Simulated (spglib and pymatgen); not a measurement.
Simulated powder pattern, Co Kα, λ = 1.79026 Å (kinematic, ideal powder, no thermal factors, no anomalous dispersion; the 14 strongest lines at most, above 1 %, up to 2θ = 90°):

```tsv
2θ (°)	I/Imax (%)
14.90	39
16.77	40
17.80	41
21.32	27
25.12	39
26.83	38
29.78	100
30.07	67
30.09	46
31.48	26
31.55	88
33.49	31
40.04	31
59.75	29
```

**Question.** Pick the candidate that matches the pattern.
A) LiGa(MoO4)2, P-1 (No. 2), a = 6.8302 Å, b = 7.1899 Å, c = 7.4983 Å, α = 91.14°, β = 110.60°, γ = 104.75°
B) LiFe(MoO4)2, P-1 (No. 2), a = 6.8680 Å, b = 7.2615 Å, c = 7.4881 Å, α = 91.02°, β = 110.18°, γ = 105.01°
C) Rb2Li3GaO4, Ibam (No. 72), a = 4.9881 Å, b = 9.9103 Å, c = 11.6470 Å, α = β = γ = 90.00°
D) LiYMo3O8, P3m1 (No. 156), a = b = 6.2816 Å, c = 4.9627 Å, α = β = 90.00°, γ = 120.00°

**Answer.** A, LiGa(MoO4)2, P-1 (No. 2), a = 6.8302 Å, b = 7.1899 Å, c = 7.4983 Å, α = 91.14°, β = 110.60°, γ = 104.75°

Other candidates: Rb2Li3GaO4, DFT-relaxed, Materials Project mp-1209478; LiYMo3O8, DFT-relaxed, Materials Project mp-19431; LiFe(MoO4)2, DFT-relaxed, Materials Project mp-561087.

The structure is the DFT-relaxed one (GGA, GGA+U or r2SCAN) of Materials Project entry mp-557676. Worked out with spglib and pymatgen to 0.01 Å.
